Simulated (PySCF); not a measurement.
## [Nb(OH)5] (charge 0, multiplicity 1)

Calculation: TPSSh-D3(BJ)/def2-TZVP // PBE-D3(BJ)/def2-SVP (PySCF).

```json
{
 "HOMO": "-7.68 eV",
 "dipole_moment": "1.45 D",
 "LUMO": "-2.14 eV",
 "HOMO–LUMO gap": "5.53 eV",
 "charge on the central atom (Mulliken)": "1.92 e",
 "total_energy": "-436.5164 Ha",
 "cost": "around 6 core-minutes (rough)"
}
```

```xyz
11

Nb    -0.0024     0.0595    -0.2701
O     -1.1050    -0.3212    -1.7903
H     -1.9219     0.1906    -1.9350
O     -0.4557    -0.6777     1.4963
H     -0.0535    -1.5452     1.6849
O      1.3712     1.3712    -0.5716
H      1.1625     2.3020    -0.3686
O      1.1727    -1.4172    -0.4967
H      1.7277    -2.1495    -0.1881
O     -1.1898     1.4412     0.3875
H     -1.6038     1.3962     1.2683
```
